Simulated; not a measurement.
Band structure of Mg₂Ga (Amm2, 6 atoms in the cell).

```xyz
6
Lattice="4.6549 0.0000 0.0000 0.0000 1.6297 7.6356 0.0000 -1.6297 7.6356" Properties=species:S:1:pos:R:3 pbc="T T T"
Mg     0.0000     0.0000    15.2459
Mg     0.0000     0.0000    10.2609
Mg     0.0000     0.0000     5.1257
Mg     2.3275     0.0000     8.4423
Ga     2.3275     0.0000    13.5218
Ga     2.3275     0.0000     3.3982
```

Level of theory: PBEsol with spin-orbit coupling, default PAW files made with PBE (plane waves).

Settings: basis.ecutwfc = 420 eV; kpoints.mp_grid.grid = 6 8 8; hamiltonian.xc = pbesol; hamiltonian.pseudopotentials = {kind: paw} (the program's default PAW files); magnetization.noncollinear = true; magnetization.spin_orbit = true; scf.occupations.method = gaussian; scf.occupations.width = 0.136 eV; kpoints.band_path.npoints = 10.

The starting cell comes from a database of computed structures (which also holds hypothetical and non-ambient phases and stackings), without a prior relaxation at this level. Its lattice was rescaled by a random factor within 2.5 % of one.

Levels in eV from the Fermi level, bands 63 to 70:
| point | 63 | 64 | 65 | 66 | 67 | 68 | 69 | 70 |
|---|---|---|---|---|---|---|---|---|
| Γ | -0.14 | -0.14 | 0.31 | 0.31 | 0.84 | 0.84 | 0.89 | 0.89 |
| X | -0.18 | -0.18 | 0.23 | 0.25 | 0.83 | 0.83 | 0.89 | 0.90 |
| S | -1.24 | -1.24 | 0.75 | 0.75 | 1.04 | 1.04 | 1.64 | 1.64 |
| R | -2.51 | -2.51 | -1.83 | -1.83 | -0.53 | -0.53 | -0.17 | -0.17 |
| A | -2.13 | -2.13 | -1.89 | -1.89 | -0.53 | -0.53 | 0.25 | 0.25 |
| Z | -3.47 | -3.47 | 2.27 | 2.27 | 2.47 | 2.47 | 3.54 | 3.54 |
| Y | -1.20 | -1.20 | -1.06 | -1.06 | -0.20 | -0.20 | 2.73 | 2.73 |
| X1 | -0.18 | -0.18 | 0.23 | 0.25 | 0.83 | 0.83 | 0.89 | 0.90 |
| A1 | -2.13 | -2.13 | -1.89 | -1.89 | -0.53 | -0.53 | 0.25 | 0.25 |
| T | -1.75 | -1.75 | -1.23 | -1.23 | 0.25 | 0.25 | 4.67 | 4.67 |

Bands cross the Fermi level along this path, so the cell is metallic at this level.

The net moment of the cell came out as 0.00 μB.

Keys are those of the program.
